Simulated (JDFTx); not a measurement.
An input for JDFTx (a modified build) (ZrGe(001), linear PCM (GLSSA13), water, 1 M NaF; bohr, hartree) and the course of its log:

```
lattice \
  7.3984856478 0.0000000000 0.0000000000 \
  0.0000000000 10.2286150811 0.0000000000 \
  0.0000000000 0.0000000000 41.5739747418
coords-type Lattice
ion Ge 0.2500000000 0.3804321070 -0.1093328066 0
ion Ge 0.7500000000 0.6521900000 -0.0650521590 0
ion Ge 0.2500000000 0.1521900000 0.0650521590 0
ion Ge 0.7500000000 0.8804321070 0.1093328066 0
ion Zr 0.2500000000 0.8928563034 -0.1254053230 0
ion Zr 0.7500000000 0.1308900000 -0.0238429970 0
ion Zr 0.2500000000 0.6308900000 0.0238429970 0
ion Zr 0.7500000000 0.3928563034 0.1254053230 0
ion-species pseudo/ge_pbe_v1.4.upf
ion-species pseudo/zr_pbe_v1.upf
elec-cutoff 20 100
elec-ex-corr gga-PBE
coulomb-interaction Slab 001
coulomb-truncation-embed 0 0 0
kpoint-folding 6 4 1
elec-smearing Fermi 0.01
elec-n-bands 68
electronic-scf nIterations 100 energyDiffThreshold 1e-08
fluid LinearPCM
pcm-variant GLSSA13
fluid-solvent H2O
fluid-cation Na+ 1
fluid-anion F- 1
fluid-minimize nIterations 400 knormThreshold 1e-12
wavefunction read vac.wfns
elec-initial-eigenvals vac.eigenvals
dump-name f0.$VAR
dump End State Ecomponents EigStats BandEigs Forces ElecDensity IonicPositions Fillings Kpoints Dtot FluidDebug BoundCharge FluidDensity
```

```
[one cycle in 5 is shown, and the last three; fluid-solver lines are left out]
	FillingsUpdate:  mu: -0.106442832  nElectrons: 104.000000
SCF: Cycle:  0   F: -566.368554354913613   dF: +2.753e-03   |Residual|: 2.892e-02   |deigs|: 4.922e-04
	FillingsUpdate:  mu: -0.070126643  nElectrons: 104.000000
SCF: Cycle:  5   F: -566.388744702875670   dF: -3.830e-05   |Residual|: 6.851e-03   |deigs|: 2.659e-03
	FillingsUpdate:  mu: -0.045540172  nElectrons: 104.000000
SCF: Cycle: 10   F: -566.392730080787032   dF: -2.030e-05   |Residual|: 8.670e-03   |deigs|: 5.783e-05
	FillingsUpdate:  mu: -0.052693631  nElectrons: 104.000000
SCF: Cycle: 15   F: -566.394051308143389   dF: +3.070e-05   |Residual|: 4.261e-03   |deigs|: 4.464e-04
	FillingsUpdate:  mu: -0.050426512  nElectrons: 104.000000
SCF: Cycle: 20   F: -566.394470930647913   dF: -3.218e-04   |Residual|: 2.006e-03   |deigs|: 2.269e-03
	FillingsUpdate:  mu: -0.050864406  nElectrons: 104.000000
SCF: Cycle: 25   F: -566.394454490899420   dF: -2.497e-05   |Residual|: 1.988e-03   |deigs|: 9.592e-05
	FillingsUpdate:  mu: -0.051419746  nElectrons: 104.000000
SCF: Cycle: 30   F: -566.394406314038974   dF: +4.947e-06   |Residual|: 1.503e-03   |deigs|: 7.296e-05
	FillingsUpdate:  mu: -0.052054733  nElectrons: 104.000000
SCF: Cycle: 35   F: -566.394472924985394   dF: -6.695e-05   |Residual|: 1.433e-03   |deigs|: 6.439e-04
	FillingsUpdate:  mu: -0.051162163  nElectrons: 104.000000
SCF: Cycle: 40   F: -566.394367431008845   dF: +1.612e-06   |Residual|: 1.583e-03   |deigs|: 5.416e-04
	FillingsUpdate:  mu: -0.052005007  nElectrons: 104.000000
SCF: Cycle: 45   F: -566.394479489377090   dF: -8.312e-05   |Residual|: 1.549e-03   |deigs|: 3.981e-04
	FillingsUpdate:  mu: -0.051255893  nElectrons: 104.000000
SCF: Cycle: 50   F: -566.394352685168201   dF: -2.432e-05   |Residual|: 1.540e-03   |deigs|: 7.835e-05
	FillingsUpdate:  mu: -0.049832857  nElectrons: 104.000000
SCF: Cycle: 55   F: -566.394185010495335   dF: +9.795e-05   |Residual|: 1.552e-03   |deigs|: 1.003e-03
	FillingsUpdate:  mu: -0.049233337  nElectrons: 104.000000
SCF: Cycle: 60   F: -566.394090267927254   dF: +2.325e-04   |Residual|: 1.621e-03   |deigs|: 1.902e-03
	FillingsUpdate:  mu: -0.048087169  nElectrons: 104.000000
SCF: Cycle: 65   F: -566.393903196476344   dF: -1.457e-04   |Residual|: 1.876e-03   |deigs|: 1.512e-03
	FillingsUpdate:  mu: -0.049861084  nElectrons: 104.000000
SCF: Cycle: 70   F: -566.394298360744642   dF: +1.461e-04   |Residual|: 1.832e-03   |deigs|: 1.150e-03
	FillingsUpdate:  mu: -0.052475603  nElectrons: 104.000000
SCF: Cycle: 75   F: -566.395099527465277   dF: -8.986e-04   |Residual|: 2.938e-03   |deigs|: 4.499e-03
	FillingsUpdate:  mu: -0.050832281  nElectrons: 104.000000
SCF: Cycle: 80   F: -566.394729781151455   dF: -1.523e-04   |Residual|: 2.742e-03   |deigs|: 6.549e-04
	FillingsUpdate:  mu: -0.051127457  nElectrons: 104.000000
SCF: Cycle: 85   F: -566.394759088497722   dF: -1.040e-03   |Residual|: 3.640e-03   |deigs|: 6.489e-03
	FillingsUpdate:  mu: -0.052742792  nElectrons: 104.000000
SCF: Cycle: 90   F: -566.394966833686340   dF: +2.217e-04   |Residual|: 2.577e-03   |deigs|: 8.943e-04
	FillingsUpdate:  mu: -0.050158506  nElectrons: 104.000000
SCF: Cycle: 95   F: -566.394293210686897   dF: +6.677e-04   |Residual|: 2.347e-03   |deigs|: 4.115e-03
	FillingsUpdate:  mu: -0.049471294  nElectrons: 104.000000
SCF: Cycle: 97   F: -566.394254558514262   dF: +4.502e-04   |Residual|: 2.554e-03   |deigs|: 3.548e-03
	FillingsUpdate:  mu: -0.053978686  nElectrons: 104.000000
SCF: Cycle: 98   F: -566.394916224892086   dF: -6.617e-04   |Residual|: 2.606e-03   |deigs|: 5.239e-03
	FillingsUpdate:  mu: -0.051971044  nElectrons: 104.000000
SCF: Cycle: 99   F: -566.394594047077021   dF: +3.222e-04   |Residual|: 2.181e-03   |deigs|: 2.354e-03
SCF: None of the convergence criteria satisfied after 100 iterations.
IonicMinimize: Iter:   0  F: -566.394594047077021  |grad|_K:  0.000e+00
IonicMinimize: Converged (|grad|_K<1.000000e-04).
```

This run gave no converged result. The electronic loop ended without meeting its threshold, so the last energy, levels and forces aren't results.
